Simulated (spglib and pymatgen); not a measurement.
The cell below is in an arbitrary setting: basis, origin, orientation and order of atoms are not standard.

```
CELL_PARAMETERS angstrom
     -7.57758    -4.37492     6.07165
      0.00000    -4.37492     6.07165
      3.78879    -2.18746    12.14329
ATOMIC_POSITIONS crystal
  O  0.34837 0.07391 0.74250
  O  0.94877 0.88691 0.33885
  O  0.35812 0.65886 0.74820
  O  0.70597 0.35511 0.85325
  O  0.94877 0.06821 0.74820
  O  0.69792 0.97926 0.24005
  O  0.70597 0.57121 0.24520
  O  0.09792 0.17926 0.24520
  O  0.10082 0.57636 0.24005
  O  0.65052 0.07406 0.74235
  O  0.10082 0.77056 0.64295
  O  0.34837 0.28281 0.13805
  O  0.95282 0.46946 0.74250
  Pb 0.52487 0.81901 0.99740
  Pb 0.03122 0.31266 0.99740
  Pb 0.52482 0.32546 0.49095
  Pb 0.52487 0.83171 0.49105
  Rh 0.02572 0.32366 0.49275
  Sb 0.52682 0.32146 0.99400
  Sb 0.02587 0.82431 0.49305
  Sb 0.02587 0.82241 0.99400
```

What is the symmetry of this crystal? Give space group, standard cell and sites.

Trigonal, point group 3m, Pearson symbol hR21; the primitive cell holds 21 atoms. Sites, in one of the equivalent choices of origin:

Space group R3m, hexagonal axes (No. 160); a = b = 7.5776 Å, c = 18.2149 Å, α = β = 90.00°, γ = 120.00°

```
atom  site  symmetry       x       y       z
----  ----  --------  ------  ------  ------
Sb      9b        .m  0.0006  0.5003  0.0000
Rh      3a        3m  0.0000  0.0000  0.4995
Pb      3a        3m  0.0000  0.0000  0.9986
Pb      9b        .m  0.3376  0.1688  0.1674
O       9b        .m  0.1969  0.3938  0.2257
O       9b        .m  0.4030  0.2015  0.0236
O       9b        .m  0.0647  0.5324  0.1070
O       9b        .m  0.2613  0.1306  0.3104
O       3a        3m  0.0000  0.0000  0.1243
```

Coordinates from mp-1219543 of the Materials Project (computed, not measured). (spglib and pymatgen; tolerance 0.01 Å.)
